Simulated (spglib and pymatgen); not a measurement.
Space group P6₃/mmc (No. 194); a = 5.5663 Å, b = 5.5663 Å, c = 9.2585 Å, α = 90.00°, β = 90.00°, γ = 120.00°

```tsv
atom	site	symmetry	x	y	z
Cs	2c	-6m2	0.3333	0.6667	0.2500
```

Q: Do the factor-group analysis of the Γ-point phonons.

A: Point group 6/mmm, 2 atoms in the primitive cell, 6 modes. Γ = B1g + E2g + A2u + E1u. Acoustic: A2u + E1u. IR active: none. Raman active: E2g. Silent: B1g. (Labels as in phonopy's character tables, standard setting.)

The structure is the DFT-relaxed one (GGA, GGA+U or r2SCAN) of Materials Project entry mp-11832. (spglib and pymatgen; tolerance 0.01 Å.)
